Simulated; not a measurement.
# What (BeTe)1(CuBr)3 [001] superlattice, started as zinc blende distorts into, part 3 of 3

Wanted: the energy along a soft mode of (BeTe)1(CuBr)3 [001] superlattice, started as zinc blende and the structure at the end.

DFT PBE, scalar-relativistic, plane waves, PAW.

So far. Step 5 (Energy along the mode, all amplitudes (two of the runs …): The lowest of the steps tried is at 0.32 Å, 3.01 meV/atom below the parent; the bottom of the well need not coincide with a step. Step 7 (The new phase in its own primitive cell): The largest force component left is 0.51 meV/Å and the pressure is 0.000 GPa, within the tolerances set. The cell now holds 24.27 Å³/atom.

The structure was built from a prototype and need not be the compound's stable phase.

### 8. Modes of the new phase, k-mesh 6×6×2, occupations fixed

A relaxed structure may still be a saddle point, so its zone-centre modes are computed. The response to a homogeneous field gives the Born charges and the dielectric tensor, and its change with displacement the Raman tensors.

input.yaml

```yaml
crystal:
  lattice:
    - [4.2627616985, 0.0, 0.0002454377]
    - [0.0, 4.0078865521, 0.0]
    - [-0.6014747518, 0.0, 11.3667367103]
  atoms:
    - { symbol: Be, position: [0.1638536394, 0.0, 0.9771081774] }
    - { symbol: Br, position: [0.5010002082, 0.0, 0.6154479034] }
    - { symbol: Br, position: [0.9624896081, 0.5, 0.371859514] }
    - { symbol: Br, position: [0.4758091524, 0.0, 0.130550704] }
    - { symbol: Cu, position: [0.510467278, 0.5, 0.7572939166] }
    - { symbol: Cu, position: [0.9865823332, 0.0, 0.507368052] }
    - { symbol: Cu, position: [0.4396554503, 0.5, 0.2617320187] }
    - { symbol: Te, position: [0.0285605838, 0.5, 0.8786397138] }
kpoints:
  mp_grid: { grid: [6, 6, 2] }
hamiltonian:
  xc: pbe
scf:
  occupations: { method: fixed }
output:
  eigenvalues: true
phonons:
  method: dfpt
  dielectric: true
  rigid_motions: translations
  raman: true
```

The run is started by

```bash
dft run input.yaml --threads 8 --pin off --max-ram 14336MiB --backend cpu --events-out ev --progress --plain --runs-dir out
```

Numbers of over 12 decimals in the logs are rounded to 6 here.

Log:

```text
Engine: dft, x86_64-unknown-linux-gnu
Pseudopotentials: kind: paw
Pseudopotential: Be, paw, valence charge 2, recommended cutoff 420 eV (normal), Be.paw
Pseudopotential: Br, paw, valence charge 7, recommended cutoff 420 eV (normal), Br.paw
Pseudopotential: Cu, paw, valence charge 19, recommended cutoff 420 eV (normal), Cu.paw
Pseudopotential: Te, paw, valence charge 16, recommended cutoff 420 eV (normal), Te.paw
Functional definition: PBE
  parameter kappa = 0.804
  parameter beta = 0.066725
  exchange = pbe_x(kappa = kappa, mu = beta*pi^2/3)
  correlation = pbe_c(beta = beta)
Crystal: 8 atoms, lattice volume = 194.197 Å³
Basis set: ecut = 420 eV, 3797 PW (Γ), exchange–correlation on 60×54×160 points (8 copies of the dense FFT grid, shifted against one another)
Bands: 58, of which v1, the nominal top of the filled ones, is band 48 counted from 1 (47 counted from 0)
Symmetry: 2 space group operations
k-points: 40 of 72 (irreducible under 1 space group operation, time reversal used)
Non-local potential: Be, projectors of the file, l = 0: 2, l = 1: 2, l = 2: 1
Non-local potential: Br, projectors of the file, l = 0: 2, l = 1: 2, l = 2: 2
Non-local potential: Cu, projectors of the file, l = 0: 3, l = 1: 2, l = 2: 3, l = 3: 1
Non-local potential: Te, projectors of the file, l = 0: 2, l = 1: 2, l = 2: 2, l = 3: 2
PAW form: soft (Blöchl's): semilocal exchange-correlation on the pseudo side does not see the compensation charge
PAW one-centre angular grid: Be, 110 points (default); XC on 64 Gauss nodes
PAW one-centre angular grid: Br, 110 points (default); XC on 64 Gauss nodes
PAW one-centre angular grid: Cu, 590 points (default); XC on 64 Gauss nodes
PAW one-centre angular grid: Te, 590 points (default); XC on 64 Gauss nodes
Initial density: superposition of atomic densities (neutral atoms: chi_scale 0, normalization atom), corrected by the library's trained network
Initial wavefunctions: pseudopotential atomic-orbital guess
Functional: x = pbe(κ = 0.804, μ = 0.219515), c = pbe(β = 0.066725)
SCF iter   1: F=—  HF=-35299.815422 eV  |F-HF|=—  |Δ(HF+E_count)|=         —  Δρ=1.62e-3  dr2=9.83e-3  ethr=1.77e-3  ⟨swp⟩=5.0  Hψ=8219  notcnv=0  defer=293
preconditioner: auto → Resta (q_TF=auto, 2.426 Å⁻¹)  ε∞=7.0  [insulator: Δε(μ)=0.813 eV  Ē_g=8.586 eV  n_scr=52 (ndim 8)  ℏωp=21.0 eV  f_vac=0.110  ε∞_Penn≈7.0]
SCF iter   2: F=—  HF=-35299.818578 eV  |F-HF|=—  |Δ(HF+E_count)|=   3.16e-3  Δρ=1.72e-3  dr2=4.91e-3  ethr=1.02e-5  ⟨swp⟩=3.2  Hψ=4659  notcnv=0  defer=320
SCF iter   3: F=—  HF=-35299.817848 eV  |F-HF|=—  |Δ(HF+E_count)|=   7.30e-4  Δρ=6.46e-4  dr2=1.20e-3  ethr=5.11e-6  ⟨swp⟩=2.0  Hψ=3928  notcnv=0  defer=320
SCF iter   4: F=—  HF=-35299.817766 eV  |F-HF|=—  |Δ(HF+E_count)|=   8.20e-5  Δρ=3.80e-4  dr2=4.96e-4  ethr=1.25e-6  ⟨swp⟩=2.0  Hψ=2902  notcnv=0  defer=314
SCF iter   5: F=—  HF=-35299.817787 eV  |F-HF|=—  |Δ(HF+E_count)|=   2.07e-5  Δρ=2.19e-4  dr2=1.49e-4  ethr=5.16e-7  ⟨swp⟩=2.6  Hψ=3158  notcnv=0  defer=256
SCF iter   6: F=—  HF=-35299.817801 eV  |F-HF|=—  |Δ(HF+E_count)|=   1.40e-5  Δρ=2.14e-4  dr2=6.07e-5  ethr=1.55e-7  ⟨swp⟩=2.0  Hψ=3728  notcnv=0  defer=213
SCF iter   7: F=—  HF=-35299.817779 eV  |F-HF|=—  |Δ(HF+E_count)|=   2.12e-5  Δρ=3.94e-5  dr2=4.41e-6  ethr=6.32e-8  ⟨swp⟩=2.2  Hψ=3205  notcnv=0  defer=176
SCF iter   8: F=—  HF=-35299.817788 eV  |F-HF|=—  |Δ(HF+E_count)|=   8.83e-6  Δρ=1.62e-5  dr2=5.08e-7  ethr=4.59e-9  ⟨swp⟩=2.0  Hψ=3242  notcnv=0  defer=170
SCF iter   9: F=—  HF=-35299.817789 eV  |F-HF|=—  |Δ(HF+E_count)|=   4.67e-7  Δρ=2.12e-5  dr2=5.23e-7  ethr=5.29e-10  ⟨swp⟩=2.0  Hψ=4008  notcnv=0  defer=171
SCF iter  10: F=—  HF=-35299.817789 eV  |F-HF|=—  |Δ(HF+E_count)|=   1.16e-7  Δρ=5.49e-6  dr2=4.47e-8  ethr=5.29e-10  ⟨swp⟩=2.0  Hψ=4018  notcnv=0  defer=171
[...]
SCF 1 converged in 14 iterations: F = -35299.817789 eV  dr2 = 3.63e-11
[...]
NSCF: frozen V_eff on 2 k-points
DFPT response loops at Γ: preconditioner auto → Resta (q_TF=auto, 2.426 Å⁻¹)  ε∞=8.7 (no band partly filled); β = 1.00, the filter's whole step (`scf.mixing.beta` (0.50) is not read by the response loops at its default; to damp them type it under 1.00, their step now; it binds the ground state too); Broyden in place of MSR1
── the response to a field inside a basis, on 12×14×6 k-points: an SCF that follows is theirs, and a resumed run solves both again ──
Bands: 49, of which v1, the nominal top of the filled ones, is band 48 counted from 1 (47 counted from 0)
k-points: 252
[...]
Eigensolver: Dense (252 Hₖ)
[...]
SCF 1 converged in 11 iterations: F = -35299.716389 eV  dr2 = 6.08e-11
[...]
DFPT response loops at Γ: preconditioner auto → Resta (q_TF=auto, 2.426 Å⁻¹)  ε∞=8.3 (no band partly filled); β = 1.00, the filter's whole step (`scf.mixing.beta` (0.50) is not read by the response loops at its default; to damp them type it under 1.00, their step now; it binds the ground state too); Broyden in place of MSR1
DFPT response loops at Γ: mixed as the last ones told, above
```

Wall time 20 min (8 threads of Intel Xeon Platinum 8488C (Sapphire Rapids), shared host); peak memory 5.6 GiB.

The run was cut off at the time limit after its SCF cycle had converged; no result of it is taken.

The program's message: “Warning: RAYON”

### 9. The phases reached

The phases reached along the modes that were followed are set side by side.

Energies are those of the first relaxation, on the mesh of the frozen mode; space group, volume and gap are those of the last relaxation. Phases, by row:

| mode frozen in | space group | energy from parent (meV/atom) | volume (Å³/atom) | gap on mesh (eV) | lowest zone-centre optical mode (cm⁻¹) | largest shift (Å) |
| --- | --- | --- | --- | --- | --- | --- |
| parent | Pmm2 | 0 | 23.51 | 0.222 | – | – |
| q = (0, 0, 0), 173i cm⁻¹ | Pm | -14.73 | 24.27 | 0.791 | – | 0.706 |

### 10. Outcome

| Property | Result |
| --- | --- |
| unstable mode of the parent | q = (0, 0, 0), 172i cm⁻¹ |
| depth at the lowest point sampled | 3.01 meV/atom |
| largest atomic shift at that point | 0.32 Å |
| space group reached (within 0.01 Å) | Pm |
| energy gained over the parent (first relaxation, on the mesh of the frozen mode) | 14.7 meV/atom |
| volume per atom, phase reached | 24.3 Å³ |
| gap on the k-mesh, phase reached | 0.791 eV |

In words: Along this mode the structure falls into Pm, 14.7 meV/atom below the parent. At the parent's cell the well is 3.014 meV/atom deep on the steps tried, with its lowest point at a shift of 0.32 Å. Relaxing atoms and cell changes the gain by +11.72 meV/atom against the lowest step (energies at zero smearing). Most of the total comes from this relaxation. The modes of the phase reached were not computed on this path. Each path keeps the symmetry of its pattern, so a lower phase may lie along a pattern not tried. Spin-orbit coupling is left out, which can matter for the heavy elements here. The starting cell was built on a prototype and not taken from a measurement, so the phase need not exist.

[Logs are printed without paths, hosts, clocks, repeated set-up lines and the standing remarks that a program may print on its own settings, such as how far it seeks lower states.]

[Hosts, paths, dates, database ids (printed as entryN), source tags and the programs' standing remarks are cut or masked in the printed files.]
